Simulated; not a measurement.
# Stack of 2H-WS2 under Ta2CCl2 MXene, unshifted in a perpendicular field

What dipole does a perpendicular field induce in the stack of 2H-WS2 under Ta2CCl2 MXene, unshifted? A positive field points along +c.

Method: plane-wave DFT, PBE-D3(BJ), built-in PAW, in the first sound run; inputs show where later runs differ.

## (1) Set-up

The cell holds 8 atoms: 2 S, 1 W, 2 Cl, 2 Ta and 1 C. Its edges and angles: a = 3.203 Å, b = 3.203 Å, c = 56.155 Å, α = 90.0°, β = 90.0°, γ = 120.0°. Regions: layer 1: 2H-WS2, 3 atoms (2 S and 1 W); layer 2: Ta2CCl2 MXene, 5 atoms (2 Cl, 2 Ta and 1 C). Vacuum lies along c.

## (2) Relaxing the slab

The starting cell is a guess, so the in-plane lattice and the atoms are relaxed first, with the slab cut off from its images along the normal.

input.yaml

```yaml
crystal:
  lattice:
    - [3.20304, 0.0, 0.0]
    - [-1.60152, 2.7739140093, 0.0]
    - [0.0, 0.0, 56.1547464885]
  atoms:
    - { symbol: S, position: [0.3333333333, 0.6666666667, 0.3882129537] }
    - { symbol: W, position: [0.0, 0.0, 0.419159761] }
    - { symbol: S, position: [0.3333333333, 0.6666666667, 0.4501065682] }
    - { symbol: Cl, position: [0.3333333333, 0.6666666667, 0.5044207659] }
    - { symbol: Ta, position: [0.6666666667, 0.3333333333, 0.5354357383] }
    - { symbol: C, position: [0.0, 0.0, 0.5581039061] }
    - { symbol: Ta, position: [0.3333333333, 0.6666666667, 0.5807720739] }
    - { symbol: Cl, position: [0.6666666667, 0.3333333333, 0.6117870463] }
  periodic: [true, true, false]
kpoints:
  mp_grid: { grid: [12, 12, 1] }
hamiltonian:
  xc: pbe
  dispersion: d3bj
scf:
  occupations: { method: fermi_dirac, width: 0.05 }
  convergence: { dr2_threshold: 1.0e-09 }
relax:
  f_tol: 0.004
  max_steps: 90
  cell: {}
output:
  write_potential: true
  write_density: true
  volumetric_format: npy
```

Command:

```sh
dft run input.yaml --threads 4 --pin off --max-ram 6144MiB --backend cpu --events-out ev --progress --plain --runs-dir out
```

Numbers of over 12 decimals in the logs are rounded to 6 here.

The program printed:

```text
Warning: relax.cell: scf.convergence.dr2_threshold = 1e-9 eV is looser than the 1.57258484753e-10 eV advised for a relaxation that steers and ends on the stress (1e-10 eV for each atom of the cell: 8, times the square of relax.cell.stress_2d_tol = 0.05 N/m over 22.6 Å (the atoms' height at the walk's start and 5 Å past either face), 2.217e-2 GPa, over a crystal's default 0.05). What an SCF threshold leaves in a stress goes as its square root, and in the free energy as the threshold itself, and one threshold admits the most on a small cell: [figures from the program's tests cut] Set scf.convergence.dr2_threshold to 1.57258484753e-10 eV or tighter. [rest of the remark cut]
Engine: dft, aarch64-unknown-linux-gnu
Pseudopotentials: kind: paw
Pseudopotential: S, paw, valence charge 6, recommended cutoff 420 eV (normal), S.paw
Pseudopotential: W, paw, valence charge 14, recommended cutoff 420 eV (normal), W.paw
Pseudopotential: Cl, paw, valence charge 7, recommended cutoff 420 eV (normal), Cl.paw
Pseudopotential: Ta, paw, valence charge 13, recommended cutoff 420 eV (normal), Ta.paw
Pseudopotential: C, paw, valence charge 4, recommended cutoff 420 eV (normal), C.paw
Functional definition: PBE
  parameter kappa = 0.804
  parameter beta = 0.066725
  exchange = pbe_x(kappa = kappa, mu = beta*pi^2/3)
  correlation = pbe_c(beta = beta)
Crystal: 8 atoms, lattice volume = 498.933 Å³
Basis set: ecut = 420 eV, 9895 PW (Γ), exchange–correlation on 48×48×768 points (8 copies of the dense FFT grid, shifted against one another)
Bands: 43, of which v1, the nominal top of the filled ones, is band 35 counted from 1 (34 counted from 0)
Symmetry: 6 space group operations
Space group: P3m1 (ITA 156), of the structure as read, at distance tolerance 7.9e-5 Å
k-points: 19 of 144 (time reversal used)
Non-local potential: S, projectors of the file, l = 0: 2, l = 1: 2, l = 2: 2
Non-local potential: W, projectors of the file, l = 0: 3, l = 1: 2, l = 2: 2, l = 3: 1
Non-local potential: Cl, projectors of the file, l = 0: 2, l = 1: 2, l = 2: 2
Non-local potential: Ta, projectors of the file, l = 0: 3, l = 1: 2, l = 2: 2, l = 3: 1
Non-local potential: C, projectors of the file, l = 0: 2, l = 1: 2, l = 2: 1
PAW form: soft (Blöchl's): semilocal exchange-correlation on the pseudo side does not see the compensation charge
PAW one-centre angular grid: S, 110 points (default); XC on 64 Gauss nodes
PAW one-centre angular grid: W, 590 points (default); XC on 64 Gauss nodes
PAW one-centre angular grid: Cl, 110 points (default); XC on 64 Gauss nodes
PAW one-centre angular grid: Ta, 590 points (default); XC on 64 Gauss nodes
PAW one-centre angular grid: C, 110 points (default); XC on 64 Gauss nodes
Initial density: superposition of atomic densities (neutral atoms: chi_scale 0, normalization atom), corrected by the library's trained network
Initial wavefunctions: pseudopotential atomic-orbital guess
Functional: x = pbe(κ = 0.804, μ = 0.219515), c = pbe(β = 0.066725)
SCF iter   1: F=—  HF=-34471.758872 eV  |F-HF|=—  |Δ(HF+E_count)|=         —  Δρ=4.31e-3  dr2=9.94e-1  ethr=1.77e-3  ⟨swp⟩=14.2  Hψ=5910  notcnv=0  defer=1
preconditioner: auto → LDOS  [metal: Δε(μ)=0.020 eV  Ē_g=8.517 eV  σ=0.050 eV  W_gap=0.10  n_scr=34 (ndim 8)  ℏωp=11.3 eV  f_vac=0.713  D(μ)=3.34/eV (n_scr^D=18)  β→1.0]
SCF iter   2: F=—  HF=-34471.875239 eV  |F-HF|=—  |Δ(HF+E_count)|=   1.16e-1  Δρ=7.21e-3  dr2=2.13e1  ethr=1.42e-3  ⟨swp⟩=4.2  Hψ=1484  notcnv=0  defer=12  recentre
SCF iter   3: F=—  HF=-34471.714613 eV  |F-HF|=—  |Δ(HF+E_count)|=   1.61e-1  Δρ=3.03e-3  dr2=5.20e-1  ethr=1.42e-3  ⟨swp⟩=3.9  Hψ=1348  notcnv=0  defer=3
SCF iter   4: F=—  HF=-34471.702308 eV  |F-HF|=—  |Δ(HF+E_count)|=   1.23e-2  Δρ=2.48e-3  dr2=6.29e-1  ethr=7.42e-4  ⟨swp⟩=3.1  Hψ=1222  notcnv=0  defer=12
SCF iter   5: F=—  HF=-34471.668462 eV  |F-HF|=—  |Δ(HF+E_count)|=   3.38e-2  Δρ=1.23e-3  dr2=2.27e-1  ethr=7.42e-4  ⟨swp⟩=3.3  Hψ=1178  notcnv=0  defer=12
SCF iter   6: F=—  HF=-34471.661718 eV  |F-HF|=—  |Δ(HF+E_count)|=   6.74e-3  Δρ=8.30e-4  dr2=1.57e-1  ethr=3.24e-4  ⟨swp⟩=2.1  Hψ=1048  notcnv=0  defer=13
SCF iter   7: F=—  HF=-34471.655973 eV  |F-HF|=—  |Δ(HF+E_count)|=   5.75e-3  Δρ=5.97e-4  dr2=7.52e-2  ethr=2.24e-4  ⟨swp⟩=1.7  Hψ=877  notcnv=0  defer=14
SCF iter   8: F=—  HF=-34471.653665 eV  |F-HF|=—  |Δ(HF+E_count)|=   2.31e-3  Δρ=4.37e-4  dr2=2.84e-2  ethr=1.07e-4  ⟨swp⟩=1.3  Hψ=831  notcnv=0  defer=14
SCF iter   9: F=—  HF=-34471.652899 eV  |F-HF|=—  |Δ(HF+E_count)|=   7.66e-4  Δρ=1.61e-4  dr2=2.46e-3  ethr=4.06e-5  ⟨swp⟩=2.3  Hψ=1070  notcnv=0  defer=12
SCF iter  10: F=—  HF=-34471.652971 eV  |F-HF|=—  |Δ(HF+E_count)|=   7.20e-5  Δρ=7.02e-5  dr2=1.56e-4  ethr=3.52e-6  ⟨swp⟩=3.3  Hψ=1354  notcnv=0  defer=10
SCF iter  11: F=—  HF=-34471.652999 eV  |F-HF|=—  |Δ(HF+E_count)|=   2.87e-5  Δρ=4.30e-5  dr2=2.43e-4  ethr=2.24e-7  ⟨swp⟩=3.1  Hψ=1623  notcnv=0  defer=10
SCF iter  12: F=—  HF=-34471.652987 eV  |F-HF|=—  |Δ(HF+E_count)|=   1.21e-5  Δρ=1.12e-5  dr2=4.02e-6  ethr=2.24e-7  ⟨swp⟩=1.4  Hψ=869  notcnv=0  defer=10
SCF iter  13: F=—  HF=-34471.653071 eV  |F-HF|=—  |Δ(HF+E_count)|=   8.33e-5  Δρ=9.17e-6  dr2=2.49e-6  ethr=5.74e-9  ⟨swp⟩=3.1  Hψ=1782  notcnv=0  defer=10
SCF iter  14: F=—  HF=-34471.653071 eV  |F-HF|=—  |Δ(HF+E_count)|=   1.62e-7  Δρ=4.77e-6  dr2=3.91e-7  ethr=3.56e-9  ⟨swp⟩=1.6  Hψ=1014  notcnv=0  defer=10
SCF iter  15: F=—  HF=-34471.653070 eV  |F-HF|=—  |Δ(HF+E_count)|=   1.10e-8  Δρ=1.62e-6  dr2=7.18e-8  ethr=5.58e-10  ⟨swp⟩=3.0  Hψ=1544  notcnv=0  defer=10
SCF iter  16: F=—  HF=-34471.653070 eV  |F-HF|=—  |Δ(HF+E_count)|=  4.44e-10  Δρ=7.61e-7  dr2=2.01e-8  ethr=1.03e-10  ⟨swp⟩=2.9  Hψ=1426  notcnv=0  defer=10
SCF iter  17: F=—  HF=-34471.653070 eV  |F-HF|=—  |Δ(HF+E_count)|=   4.49e-9  Δρ=4.07e-7  dr2=3.72e-9  ethr=2.88e-11  ⟨swp⟩=2.5  Hψ=1160  notcnv=0  defer=10
SCF iter  18: F=-34471.653070 eV  HF=-34471.653070 eV  |F-HF|=8.80e-10  |Δ(HF+E_count)|=   3.43e-9  Δρ=1.07e-7  dr2=1.64e-10  ethr=1.43e-12  ⟨swp⟩=11.4  Hψ=7912  notcnv=0
SCF 1 converged in 18 iterations: F = -34471.653070 eV  dr2 = 1.64e-10
  greatest PAW one-centre occupation: 1.000 electrons in one spin orbital (limit 2), on the W atom at site 1 (counted from 0), in its partial waves of l = 0
relax step   1: F+E_penalty+E_count = -34471.65307050 eV  Δ(F+E_penalty+E_count) = +0.000e0 eV  max|allowed force component| = 3.834e0 eV/Å  Δτ_max = 0.0000 Å  P = -9.317 N/m  Ω = 498.933 Å³  fix = [c, alpha, beta]  reactions: c -0.000 N/m  (18 SCF iters, accepted)
Crystal: 8 atoms, lattice volume = 496.190 Å³
[...]
SCF iter  10: F=—  HF=-34472.976925 eV  |F-HF|=—  |Δ(HF+E_count)|=   4.41e-7  Δρ=3.25e-6  dr2=1.22e-7  ethr=1.95e-9  ⟨swp⟩=3.2  Hψ=1363  notcnv=0  defer=12
SCF iter  11: F=—  HF=-34472.976925 eV  |F-HF|=—  |Δ(HF+E_count)|=   1.01e-7  Δρ=7.76e-7  dr2=2.79e-9  ethr=1.74e-10  ⟨swp⟩=3.4  Hψ=1722  notcnv=0  defer=12
SCF iter  12: F=-34472.976925 eV  HF=-34472.976925 eV  |F-HF|=9.30e-9  |Δ(HF+E_count)|=   8.87e-9  Δρ=3.04e-7  dr2=3.02e-10  ethr=1.43e-12  ⟨swp⟩=14.3  Hψ=7723  notcnv=0
SCF 3 converged in 12 iterations: F = -34472.976925 eV  dr2 = 3.02e-10
relax step   3: F+E_penalty+E_count = -34472.97692481 eV  Δ(F+E_penalty+E_count) = -3.636e-2 eV  max|allowed force component| = 1.879e-1 eV/Å  Δτ_max = 0.1936 Å  P = -1.451 N/m  Ω = 514.008 Å³  energy of the carried Pulay correction = -1.691e-3 eV  fix = [c, alpha, beta]  reactions: c -0.000 N/m  (12 SCF iters, accepted)
[...]
relax step   4: F+E_penalty+E_count = -34472.99311638 eV  Δ(F+E_penalty+E_count) = -1.619e-2 eV  max|allowed force component| = 7.009e-2 eV/Å  Δτ_max = 0.0787 Å  P = -0.194 N/m  Ω = 508.639 Å³  energy of the carried Pulay correction = -1.094e-3 eV  fix = [c, alpha, beta]  reactions: c -0.000 N/m  (13 SCF iters, accepted)
[...]
relax step   5: F+E_penalty+E_count = -34472.99311682 eV  Δ(F+E_penalty+E_count) = -4.395e-7 eV  max|allowed force component| = 7.001e-2 eV/Å  Δτ_max = 0.0001 Å  P = -0.196 N/m  Ω = 508.641 Å³  energy of the carried Pulay correction = -1.094e-3 eV  fix = [c, alpha, beta]  reactions: c -0.000 N/m  (5 SCF iters, accepted)
[...]
relax step   6: F+E_penalty+E_count = -34472.99343765 eV  Δ(F+E_penalty+E_count) = -3.208e-4 eV  max|allowed force component| = 9.551e-2 eV/Å  Δτ_max = 0.0652 Å  P = +0.170 N/m  Ω = 508.463 Å³  energy of the carried Pulay correction = -1.075e-3 eV  fix = [c, alpha, beta]  reactions: c +0.000 N/m  (12 SCF iters, accepted)
[...]
relax step   7: F+E_penalty+E_count = -34472.99400506 eV  Δ(F+E_penalty+E_count) = -5.674e-4 eV  max|allowed force component| = 3.637e-3 eV/Å  Δτ_max = 0.0281 Å  P = -0.011 N/m  Ω = 508.533 Å³  energy of the carried Pulay correction = -1.082e-3 eV  fix = [c, alpha, beta]  reactions: c -0.000 N/m  (11 SCF iters, accepted)
Initial wavefunctions: pseudopotential atomic-orbital guess (no wavefunctions were taken with the density)
iter 1 solved again at ethr=2.15e-7 eV; its pass at ethr=3.10e-3 eV (dr2=1.50e-4 eV) is discarded
SCF iter   1: F=—  HF=-34472.993669 eV  |F-HF|=—  |Δ(HF+E_count)|=         —  Δρ=6.60e-5  dr2=8.93e-7  ethr=2.15e-7  ⟨swp⟩=6.8  Hψ=10079  notcnv=0
preconditioner: auto → LDOS  [metal: Δε(μ)=0.200 eV  Ē_g=8.955 eV  σ=0.050 eV  W_gap=0.49  n_scr=34 (ndim 8)  ℏωp=11.2 eV  f_vac=0.717  D(μ)=1.18/eV (n_scr^D=10)  β→1.0]
SCF iter   2: F=—  HF=-34472.995274 eV  |F-HF|=—  |Δ(HF+E_count)|=   1.60e-3  Δρ=7.29e-6  dr2=3.99e-7  ethr=1.28e-9  ⟨swp⟩=4.5  Hψ=2470  notcnv=0
SCF iter   3: F=—  HF=-34472.995267 eV  |F-HF|=—  |Δ(HF+E_count)|=   6.88e-6  Δρ=5.63e-6  dr2=5.30e-7  ethr=5.71e-10  ⟨swp⟩=3.6  Hψ=1782  notcnv=0
SCF iter   4: F=—  HF=-34472.995273 eV  |F-HF|=—  |Δ(HF+E_count)|=   6.27e-6  Δρ=3.79e-6  dr2=3.38e-7  ethr=5.71e-10  ⟨swp⟩=2.6  Hψ=1150  notcnv=0
SCF iter   5: F=—  HF=-34472.995273 eV  |F-HF|=—  |Δ(HF+E_count)|=   1.85e-7  Δρ=1.80e-6  dr2=8.14e-8  ethr=4.83e-10  ⟨swp⟩=2.1  Hψ=1142  notcnv=0
SCF iter   6: F=—  HF=-34472.995274 eV  |F-HF|=—  |Δ(HF+E_count)|=   3.02e-7  Δρ=4.18e-7  dr2=3.31e-9  ethr=1.16e-10  ⟨swp⟩=2.7  Hψ=1291  notcnv=0
SCF iter   7: F=-34472.995274 eV  HF=-34472.995274 eV  |F-HF|=1.82e-10  |Δ(HF+E_count)|=   6.75e-8  Δρ=1.27e-7  dr2=2.50e-10  ethr=1.43e-12  ⟨swp⟩=15.7  Hψ=8805  notcnv=0
SCF 8 converged in 7 iterations: F = -34472.995274 eV  dr2 = 2.50e-10
relax step   8: F+E_penalty+E_count = -34472.99527367 eV  Δ(F+E_penalty+E_count) = -1.269e-3 eV  max|allowed force component| = 3.764e-3 eV/Å  Δτ_max = 0.0000 Å  P = +0.015 N/m  Ω = 508.533 Å³  fix = [c, alpha, beta]  reactions: c +0.000 N/m  stress off target by 1.46e-2 N/m on what of the cell is left free  SCF on the basis re-selected at this cell (its energy is not comparable with the rows above)  (7 SCF iters)
basis re-selected at this cell: Δ(F+E_penalty+E_count) = -1.269e-3 eV, ΔP = +0.026 N/m vs the last step (what re-selecting the basis moved, of the pressure what is left beyond the Pulay correction that the steps carried, after the strain that the cell walked since its last selection, with what the two solves' SCF thresholds leave and, on support functions, any second-order correction that the steps lacked; it is no m [...]
SCF converged after 7 iterations
Free energy (F): -34472.995274 eV
Harris-Foulkes:  -34472.995274 eV  (|F-HF|=1.82e-10)
Internal energy: -34472.986133 eV  (E = F + TS)
E sigma→0 (E₀):  -34472.990703 eV
Entropy (-TS):   -0.009141 eV (-1.143 meV/atom)
Fermi energy:    -3.913447 eV
--- Per-component energies (eV) ---
  E_band       = -1704.162358
  E_kinetic    = 1816.490058
  E_local      = -457603.116133  (includes V_loc(G=0)·N_el)
  E_nonlocal   = 171.417722
  E_hartree    = 227702.127559
  E_xc         = -1164.028602
  E_vxc        = -1130.400412  (∫ρ·V_xc dr)
  E_paw        = -27975.016725  (= ΣΔE_a)
  E_vpaw       = -362.813586  (= ΣTr[D̂ρ^β])
  E_aug_tail   = 0.000376  (compensation charges beyond the density's cutoff)
  E_ewald      = 222581.851482
  E_disp       = -2.711870  (pairwise vdW)
  E_smearing   = -0.009141  (= −TS)
  E_closure    = -0.000000  (closes the sum)
  Σ components = -34472.995274   (vs F -34472.995274, Δ=0.00e0)
--- Forces (eV/Å), atoms counted from 1 ---
  atom   1  S     -0.00000000    -0.00000000     0.00182196
  atom   2  W      0.00000000     0.00000000     0.00128617
  atom   3  S      0.00000000    -0.00000000    -0.00153362
  atom   4  Cl     0.00000000     0.00000000     0.00103785
  atom   5  Ta     0.00000000     0.00000000     0.00008423
  atom   6  C      0.00000000     0.00000000     0.00110702
  atom   7  Ta     0.00000000     0.00000000    -0.00376383
  atom   8  Cl     0.00000000     0.00000000    -0.00003807
  max |Σ_I F_I| component: 1.72e-6 eV/Å
--- 2D stress c σ (N/m, compression-positive) ---
        0.014560      -0.000000      -0.000000
        0.000000       0.014560       0.000000
       -0.000000       0.000000       0.000000
  P = ½ c Tr σ = 0.0146 N/m
--- Band table (eV; the first three rows and the last of 19) ---
  k-point 0: bands = [... 31 lower, -7.2580, -5.6055, -5.6055, -5.3293, -4.6234, -2.8030, -2.8030, -2.7315, ... 4 higher]
  k-point 1: bands = [... 31 lower, -6.8953, -5.7764, -5.4128, -5.4124, -4.5710, -3.0934, -2.8212, -2.7842, ... 4 higher]
  k-point 2: bands = [... 31 lower, -6.8244, -6.3154, -5.7317, -4.9306, -4.4351, -3.3645, -3.0171, -2.8387, ... 4 higher]
  k-point 18: bands = [... 31 lower, -7.7283, -5.5279, -4.9472, -4.4981, -4.4785, -3.9110, -2.3555, -2.0680, ... 4 higher]
  the weakly bound empty levels are not read free of the cell's end (no_gap_told)
--- Relaxed structure (7 steps of the walk, 7 accepted, 1 SCFs on fresh bases) ---
  F+E_penalty+E_count = -34472.99527367 eV   max|allowed force component| = 3.764e-3 eV/Å   (the final SCF, on the basis selected at the relaxed cell)
  cell:  # Å, volume = 508.5328 Å³
    - [3.233709, 0, 0]
    - [-1.616854, 2.800474, 0]
    - [0, 0, 56.1547464885]
  atoms:
    - { symbol: S, position: [0.333333, 0.666667, 0.390362] }
    - { symbol: W, position: [-2.1644101823799168e-17, -2.312964634743451e-17, 0.417950] }
    - { symbol: S, position: [0.333333, 0.666667, 0.445492] }
    - { symbol: Cl, position: [0.333333, 0.666667, 0.506902] }
    - { symbol: Ta, position: [0.666667, 0.333333, 0.539321] }
    - { symbol: C, position: [-1.6636544032544367e-17, -2.3129646347434458e-17, 0.558823] }
    - { symbol: Ta, position: [0.333333, 0.666667, 0.578254] }
    - { symbol: Cl, position: [0.666667, 0.333333, 0.610895] }
```

Run time: 2.1 min. Hardware: 4 threads of Arm Neoverse V1, shared host; peak memory 1.1 GiB.

Relaxation path:

| step | energy less that of the first step (eV) | largest force component (eV/Å) | volume (Å³) |
| --- | --- | --- | --- |
| 1 | 0.0000 | 3.8343 | 498.93 |
| 2 | -1.2875 | 0.4079 | 496.19 |
| 3 | -1.3239 | 0.1879 | 514.01 |
| 4 | -1.3400 | 0.0701 | 508.64 |
| 5 | -1.3400 | 0.0700 | 508.64 |
| 6 | -1.3404 | 0.0955 | 508.46 |
| 7 | -1.3409 | 0.0036 | 508.53 |
| 8* | -1.3422 | 0.0038 | 508.53 |

Relaxation steps marked * repeat the geometry before them on a plane-wave basis chosen anew for their cell, so energy and pressure can jump there.

The run keeps the 6 symmetry operations that it works with, so distortions that break them were not tested.

```csv
cell as run,before,after,change
a (Å),3.203,3.234,+1.0 %
b (Å),3.203,3.234,+1.0 %
```

The atoms that moved most (Å, along periodic axes as changes of fractional coordinates times the final cell, across vacuum about the mean position):

| atom | dx | dy | dz | length |
| --- | --- | --- | --- | --- |
| S3 | 0.000 | 0.000 | -0.259 | 0.259 |
| Ta5 | 0.000 | 0.000 | 0.218 | 0.218 |
| Ta7 | 0.000 | 0.000 | -0.141 | 0.141 |
| Cl4 | 0.000 | 0.000 | 0.139 | 0.139 |
| S1 | 0.000 | 0.000 | 0.121 | 0.121 |
| W2 | 0.000 | 0.000 | -0.068 | 0.068 |
| Cl8 | 0.000 | 0.000 | -0.050 | 0.050 |
| C6 | 0.000 | 0.000 | 0.040 | 0.040 |

This step gave:

| Item | Value |
| --- | --- |
| energy at zero smearing | -34472.9907 eV |

The lattice constant a goes from 3.203 to 3.234 Å.

(Part 1 of 5 ends here.)

[Logs are printed without paths, hosts, clocks, repeated set-up lines and the standing remarks that a program may print on its own settings, such as how far it seeks lower states.]

[Hosts, paths, dates, database ids (printed as entryN), source tags and the programs' standing remarks are cut or masked in the printed files.]

[Maps of the electrostatic potential energy from the program leave out the sawtooth potential of an applied field or a dipole correction, so their vacuum need not be flat; planar profiles and work functions include it.]
